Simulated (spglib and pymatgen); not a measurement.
YbHgPb: one structure

Space group P6₃/mmc (No. 194); a = 5.1248 Å, b = 5.1248 Å, c = 7.3821 Å, α = 90.00°, β = 90.00°, γ = 120.00°

| atom | site | symmetry | x | y | z |
|---|---|---|---|---|---|
| Yb | 2a | -3m. | 0.0000 | 0.0000 | 0.0000 |
| Hg | 2c | -6m2 | 0.3333 | 0.6667 | 0.2500 |
| Pb | 2d | -6m2 | 0.6667 | 0.3333 | 0.2500 |

Task: Which lines does a powder of this crystal give with neutron radiation (λ = 1.5401 Å)?

Result: Simulated powder pattern, neutron, λ = 1.5401 Å (kinematic, ideal powder, no thermal factors, coherent scattering alone; the 30 strongest lines at most, above 1 %, up to 2θ = 90°):

```json
[
 {"2θ (°)": "23.36", "I/Imax (%)": "2.6", "hkl": "(1 0 -1 1)"},
 {"2θ (°)": "24.08", "I/Imax (%)": "4.7", "hkl": "(0002)"},
 {"2θ (°)": "31.49", "I/Imax (%)": "100", "hkl": "(1 0 -1 2)"},
 {"2θ (°)": "34.98", "I/Imax (%)": "89", "hkl": "(1 1 -2 0)"},
 {"2θ (°)": "42.92", "I/Imax (%)": "9.6", "hkl": "(1 1 -2 2)"},
 {"2θ (°)": "47.77", "I/Imax (%)": "47", "hkl": "(2 0 -2 2)"},
 {"2θ (°)": "49.32", "I/Imax (%)": "16", "hkl": "(0004)"},
 {"2θ (°)": "56.17", "I/Imax (%)": "1.1", "hkl": "(2 1 -3 1)"},
 {"2θ (°)": "60.56", "I/Imax (%)": "65", "hkl": "(2 1 -3 2)"},
 {"2θ (°)": "61.89", "I/Imax (%)": "68", "hkl": "(1 1 -2 4)"},
 {"2θ (°)": "62.73", "I/Imax (%)": "33", "hkl": "(3 0 -3 0)"},
 {"2θ (°)": "68.22", "I/Imax (%)": "4.6", "hkl": "(3 0 -3 2)"},
 {"2θ (°)": "73.89", "I/Imax (%)": "27", "hkl": "(2 2 -4 0)"},
 {"2θ (°)": "79.02", "I/Imax (%)": "3.8", "hkl": "(2 2 -4 2)"},
 {"2θ (°)": "81.01", "I/Imax (%)": "22", "hkl": "(1 0 -1 6)"},
 {"2θ (°)": "82.52", "I/Imax (%)": "43", "hkl": "(3 1 -4 2)"},
 {"2θ (°)": "83.69", "I/Imax (%)": "46", "hkl": "(3 0 -3 4)"},
 {"2θ (°)": "87.94", "I/Imax (%)": "3.5", "hkl": "(1 1 -2 6)"}
]
```

The structure is the DFT-relaxed one (GGA, GGA+U or r2SCAN) of Materials Project entry mp-571493. By spglib and pymatgen, symprec 0.01 Å.
